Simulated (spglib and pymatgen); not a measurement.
BaSi4O9 structure problem

A powder of BaSi4O9 is hexagonal.

Simulated powder pattern, Cu Kα, λ = 1.54184 Å (kinematic, ideal powder, no thermal factors, no anomalous dispersion; the 18 strongest lines at most, above 1 %, up to 2θ = 90°):

```tsv
2θ (°)	I/Imax (%)
15.55	28
24.44	100
27.11	14
28.73	8.7
31.40	36
33.16	72
38.01	9.0
41.29	13
41.95	20
46.31	20
47.30	13
50.10	18
51.87	14
57.88	12
61.90	15
65.61	11
69.60	11
79.74	8.3
```

What lattice and cell parameters give these lines?

Centring P, a = b = 6.5794 Å, c = 9.4700 Å, α = β = 90.00°, γ = 120.00°. Lines: 15.55° (1 0 -1 0), 24.44° (1 0 -1 2), 27.11° (1 1 -2 0), 28.73° (1 1 -2 1), 31.40° (2 0 -2 0), 33.16° (1 1 -2 2), 38.01° (0004), 41.29° (1 0 -1 4), 41.95° (2 1 -3 0), 46.31° (2 1 -3 2), 47.30° (1 1 -2 4), 50.10° (2 0 -2 4), 51.87° (3 0 -3 2), 57.88° (2 1 -3 4), 61.90° (3 1 -4 2), 65.61° (1 1 -2 6), 69.60° (2 2 -4 4), 79.74° (4 1 -5 2). The structure behind the pattern has space group P-6c2 (No. 188); the lines alone need not fix it.

Coordinates from mp-9478 of the Materials Project (computed, not measured). (spglib and pymatgen; tolerance 0.01 Å.)
